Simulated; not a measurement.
Worked example: self-consistent single point of BAs (F-43m, 2 atoms in the cell) in the unnamed code

Level of theory: PBE0, default PAW files made with PBE (plane waves; the unnamed code).

The input file:

Input for the unnamed code:
```yaml
crystal:
  lattice:
    - [0.000000, 2.394444, 2.394444]
    - [2.394444, 0.000000, 2.394444]
    - [2.394444, 2.394444, 0.000000]
  atoms:
    - { symbol: B, position: [0.250000, 0.250000, 0.250000] }
    - { symbol: As, position: [0.000000, 0.000000, 0.000000] }
basis:
  ecutwfc: 420.0
kpoints:
  mp_grid:
    grid: [8, 8, 8]
hamiltonian:
  xc: pbe0
  pseudopotentials:
    kind: paw
scf:
  occupations:
    method: gaussian
    width: 0.05
output:
  forces: true
  eigenvalues: true
  stress: true
```

The program printed (abridged):

```
WARN output.stress: scf.convergence.dr2_threshold = 1e-7 eV (the SCF's general default) is looser than the 2e-10 eV advised for a printed stress (1e-10 eV for …
WARN output.stress: scf.exx.energy_threshold = 1e-6 eV is looser than the 2e-8 eV advised for a stress under a hybrid functional (1e-8 eV for each atom of the …
WARN dft: RAYON_NUM_THREADS=1 ignored (pool sized by the plan → 1); use --threads N
Pseudopotentials: kind: paw
Pseudopotential: B, paw, valence charge 3
Pseudopotential: As, paw, valence charge 15
Crystal: 2 atoms, lattice volume = 27.456 Å³
Basis set: ecut = 420 eV, 537 PW (Γ), exchange–correlation on 48×48×48 points (8 copies of the dense FFT grid, shifted against one another)
Bands: 13, of which v1, the nominal top of the filled ones, is band 9 counted from 1 (8 counted from 0)
Symmetry: 24 space group operations
Space group: F-43m (ITA 216), of the structure as read, at distance tolerance 3.0e-5 Å
k-points: 29 of 512 (time reversal used)
PAW frozen core: B, regenerated for the run's functional, and the local potential with it
PAW frozen core: As, regenerated for the run's functional, and the local potential with it
Initial density: superposition of atomic densities (neutral atoms: chi_scale 0, normalization atom), corrected by the library's trained network
Initial wavefunctions: pseudopotential atomic-orbital guess
Eigensolver: davidson
Functional: x = pbe(κ = 0.804, μ = 0.2195149727645171), c = pbe(β = 0.06672455060314922), warm-up for x = 0.75 pbe(κ = 0.804, μ = 0.2195149727645171) + 0.25 exact, c = pbe(β = 0.06672455060314922)
   [... inner SCF lines left out ...]
SCF 1 stopped early in 2 iterations: F = -5012.099898 eV  dr2 = 1.32e-5
Functional: x = 0.75 pbe(κ = 0.804, μ = 0.2195149727645171) + 0.25 exact, c = pbe(β = 0.06672455060314922)
Exchange kernel: α = 0.2500, full range, Wigner–Seitz truncation, v(0) = 20192.4094 eV·Å³, q-mesh 8×8×8, nearest image of the exchange supercell L = 27.09 Å, …
SCF 2 stopped early in 6 iterations: F = -5013.506890 eV  dr2 = 2.00e-6
hybrid outer 1: dexx = +6.116e-3 eV, tail = 6.50e-5 eV
Exchange kernel: α = 0.2500, full range, Wigner–Seitz truncation, v(0) = 20192.4094 eV·Å³, q-mesh 8×8×8, nearest image of the exchange supercell L = 27.09 Å, …
SCF 3 converged in 3 iterations: F = -5013.507145 eV  dr2 = 5.75e-9
hybrid outer 2: dexx = +3.692e-7 eV, tail = 4.01e-8 eV, Δε = 2.44e-3 eV (about 1.41e-4 eV left of the loop's levels)
hybrid SCF converged: 2 outer / 9 inner (+2 warm-up), last move |dexx| = 3.69e-7 eV, tail = 4.01e-8 eV
Stability not checked (fock_operator)
Free energy (F): -5013.507145 eV
Frozen-core exchange: fock
Harris-Foulkes:  -5013.507145 eV  (|F-HF|=6.33e-10)
Internal energy: -5013.507145 eV  (E = F + TS)
E sigma→0 (E₀):  -5013.507145 eV
Fermi energy:    11.555952 eV
--- Per-component energies (eV) ---
  E_band       = -266.261301
  E_kinetic    = 150.699861
  E_local      = -1699.953989  (includes V_loc(G=0)·N_el)
  E_nonlocal   = -658.469311
  E_hartree    = 943.212435
  E_xc         = -86.012325
  E_vxc        = -90.927425  (∫ρ·V_xc dr)
  E_exx        = -74.119949  (= α·E_x^exact, valence–valence)
  E_paw        = -1866.571736  (= ΣΔE_a)
  E_vpaw       = 294.205941  (= ΣTr[D̂ρ^β])
  E_aug_tail   = 0.000007  (compensation charges beyond the density's cutoff)
  E_ewald      = -1721.490910
  E_core_change = -0.801228  (= ΣΔE_core)
  E_smearing   = -0.000000  (= −TS)
  E_closure    = -0.000000  (closes the sum)
  Σ components = -5013.507145   (vs F -5013.507145, Δ=0.00e0)
--- Forces (eV/Å), atoms counted from 1 ---
  atom   1  B     -0.00000000     0.00000000     0.00000000
  atom   2  As    -0.00000000     0.00000000     0.00000000
  max |Σ_I F_I| component: 4.52e-16 eV/Å
--- Stress (GPa, compression-positive) ---
       -1.667470      -0.000000      -0.000000
        0.000000      -1.667470       0.000000
       -0.000000       0.000000      -1.667470
  P = ⅓ Tr σ = -1.6675 GPa (-16.675 kbar)
  The stress holds the Pulay correction. Without it, at fixed plane waves, as pw.x and ABINIT print it: P = -1.7665 GPa
--- Band table (eV; the first three rows and the last of 29) ---
  k-point 0: bands = ["-29.0734", "-29.0734", "-29.0734", "-29.0469", "-29.0469", "-6.6913", "10.3005", "10.3005", "10.3005", "15.0664", "15.0664", "15.0664", "16.7406"]
  k-point 1: bands = ["-29.0729", "-29.0723", "-29.0723", "-29.0468", "-29.0468", "-6.4104", "8.1639", "9.8335", "9.8335", "15.2172", "15.6929", "15.6929", "18.0531"]
  k-point 2: bands = ["-29.0717", "-29.0698", "-29.0698", "-29.0464", "-29.0464", "-5.5910", "4.8395", "9.0445", "9.0445", "14.8740", "16.5738", "16.5738", "20.1319"]
  k-point 28: bands = ["-29.0703", "-29.0660", "-29.0581", "-29.0496", "-29.0440", "-1.8395", "1.2393", "4.2789", "4.5956", "17.1874", "18.1323", "18.6898", "19.1547"]
```

The run converged, with 11 iterations in all over 3 SCF loops.

The starting cell comes from a database of computed structures (which also holds hypothetical and non-ambient phases and stackings), without a prior relaxation at this level. Its lattice was rescaled by a random factor within 2.5 % of one. The unnamed code's pressure includes its estimate of the finite-basis (Pulay) stress.

Cost on one core of a shared machine: roughly 50 s.
